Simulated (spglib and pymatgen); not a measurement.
Simulated powder pattern, Cu Kα1, λ = 1.54056 Å (kinematic, ideal powder, no thermal factors, no anomalous dispersion; the 14 strongest lines at most, above 1 %, up to 2θ = 90°):

```tsv
2θ (°)	I/Imax (%)
32.79	100
47.05	19
58.53	39
68.73	12
78.26	17
87.47	4.5
```

Problem. Which structure gives this pattern?
(A) Tl2Pt3, P6₃/mmc (No. 194), a = b = 5.6924 Å, c = 14.0344 Å, α = β = 90.00°, γ = 120.00°
(B) YbTl, Pm-3m (No. 221), a = b = c = 3.8599 Å, α = β = γ = 90.00°
(C) YbS, Fm-3m (No. 225), a = b = c = 5.6638 Å, α = β = γ = 90.00°
(D) YbZn, Pm-3m (No. 221), a = b = c = 3.6118 Å, α = β = γ = 90.00°

Solution. B, YbTl, Pm-3m (No. 221), a = b = c = 3.8599 Å, α = β = γ = 90.00°

Other candidates: YbS, DFT-relaxed, Materials Project mp-1820; YbZn, DFT-relaxed, Materials Project mp-1703; Tl2Pt3, DFT-relaxed, Materials Project mp-30853.

Coordinates from mp-11576 of the Materials Project (computed, not measured). (spglib and pymatgen; tolerance 0.01 Å.)
